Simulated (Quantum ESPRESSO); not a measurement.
CsAsF6, space group R-3 (No. 148):

```
CsAsF6
1.0
    3.85586     2.22618     2.62205
   -3.85586     2.22618     2.62205
    0.00000    -4.45236     2.62205
Cs As F
1 1 6
Direct
  0.50000   0.50000   0.50000
  0.00000   0.00000   0.00000
  0.18959   0.27548   0.92234
  0.81041   0.72452   0.07766
  0.92234   0.18959   0.27548
  0.07766   0.81041   0.72452
  0.27548   0.92234   0.18959
  0.72452   0.07766   0.81041
```
The cell comes from the Materials Project (a computed structure). It is CsAsF6 in R-3; whether this form has been observed was not checked. Stability against distortions was not tested. Forces on the atoms reach 0.43 eV/Å at this level.

```tsv
site	Wyckoff letter	site symmetry
Cs	b	-3
As	a	-3
F	f	1
```

Cores are frozen. Against all-electron runs on small test molecules, this scheme's |Vzz| missed by −8 % on As, −6 to +4 % (−29 % in KF) on F. Cs had no test against all-electron runs. Spin–orbit coupling is left out, a limit on Cs.

Q: Where does symmetry force the field gradient to vanish or to be axial, and what does PBE PAW (JTH datasets; density from pw.x of a modified build of Quantum ESPRESSO, gradients reconstructed from it by a script) give?

A: 
```
site                                by symmetry  Vzz (a.u.)   η_Q
----  -----------------------------------------  ----------  ----
Cs    axial, η = 0 (an axis of order 3 or more)       0.144  0.00
As    axial, η = 0 (an axis of order 3 or more)      -0.033  0.00
F                                     η is free       2.042  0.05
```
